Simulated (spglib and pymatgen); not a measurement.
A powder of CeO is cubic.

Simulated powder pattern, Cu Kα1, λ = 1.54056 Å (kinematic, ideal powder, no thermal factors, no anomalous dispersion; the 18 strongest lines at most, above 1 %, up to 2θ = 90°):

```csv
2θ (°),I/Imax (%)
31.17,100
36.14,83
52.04,56
61.92,44
65.00,19
76.69,8.6
85.08,19
87.84,25
```

What lattice and cell parameters give these lines?

With 1/d² = (h² + k² + l²)/a², the values of sin²θ stand in the ratios 3 : 4 : 8 : 11 : 12 : 16 : 19 : 20. Centring F, a = 4.966 Å, b = 4.966 Å, c = 4.966 Å, α = 90.00°, β = 90.00°, γ = 90.00°. Lines: 31.17° (111), 36.14° (200), 52.04° (220), 61.92° (311), 65.00° (222), 76.69° (400), 85.08° (331), 87.84° (420). The structure behind the pattern has space group Fm-3m (No. 225); the lines alone need not fix it.

Structure: Materials Project mp-10688, relaxed with DFT. Analysis: spglib and pymatgen, 0.01 Å.
